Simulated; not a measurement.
Potential energy curve for NaH, singlet.

Computed with full CI/def2-SVP, frozen core.

Q: Relative to R = 1.93 Å, what are the energies at R = 1.68, 2.38, 3.10, 3.45 Å?

A: 6.3 mEh at 1.68 Å, 10.7 mEh at 2.38 Å, 37.8 mEh at 3.10 Å, 47.7 mEh at 3.45 Å.
